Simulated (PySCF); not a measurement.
Gas-phase reaction: SnO₂ + 2 H ⇌ Sn(OH)₂

Method: PySCF energies plus ideal-gas RRHO corrections (1 bar). † marks an energy on the PBE0/def2-TZVP geometry and frequencies; other levels use their own. Open shells (unrestricted): H (multiplicity 2); the rest are closed-shell singlets. Sn: scalar-relativistic def2 core potential, no spin-orbit coupling. SnO₂, Sn(OH)₂: computed as isolated molecules; such fragments, hydroxides, amides, oligomers or adducts are transient or little studied in the gas.

r2SCAN/def2-TZVP† gives ΔH°(298 K) = -830 kJ.

Problem. What do PBE/def2-SVP, BLYP/def2-TZVP†, HF/def2-TZVP† give?

Solution. PBE/def2-SVP: -813 kJ; BLYP/def2-TZVP†: -799 kJ; HF/def2-TZVP†: -846 kJ. For scale, ΔH°(298 K) is -830 kJ at this level, -877 kJ at ωB97M-V/def2-TZVP†, and runs from -937 to -792 kJ over the 18 levels computed.
